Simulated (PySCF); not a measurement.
Gas-phase reaction: 3 AlCH3 + 2 CH4 + C4H10 (isobutane) ⇌ 3 Al(CH3)3

Computed with PySCF and rigid-rotor harmonic-oscillator thermochemistry at 1 bar. † marks an energy on the PBE0/def2-TZVP geometry and frequencies; other levels use their own. CCSD(T) freezes the core. 6-31G* has spherical d functions here. All species are closed-shell singlets. Methyl groups turn as free rotors in Al(CH3)3. AlCH3: computed as isolated molecules; such fragments, hydroxides, amides, oligomers or adducts are transient or little studied in the gas. CCSD(T) isn't extrapolated to the basis-set limit. The harmonic model lacks anharmonicity and excited electronic states, which grow with temperature; levels with a mode under 35 cm⁻¹ are left out. Internal rotation in C4H10 (isobutane) is treated as a harmonic vibration of one conformer, which makes the entropy rough.

```
level              ΔE electronic, kJ  ΔH°(298 K), kJ  ΔS°(298 K), J/K  ΔG°(1400 K), kJ
-----------------  -----------------  --------------  ---------------  ---------------
BLYP/def2-TZVP†                 -363            -383             -341               68
CCSD(T)/def2-SVP†               -328            -347             -341              103
HF/6-31G*                       -304            -328             -343              125
M06-2X/def2-TZVP†               -425            -445             -341                6
PBE0/def2-SVP†                  -417            -437             -341               14
r2SCAN/def2-TZVP†               -482            -501             -341              -51
LDA/def2-TZVP†                  -465            -484             -341              -34
```
ΔH° is lowest at r2SCAN/def2-TZVP† and highest at HF/6-31G*. No reference value is set beside these.
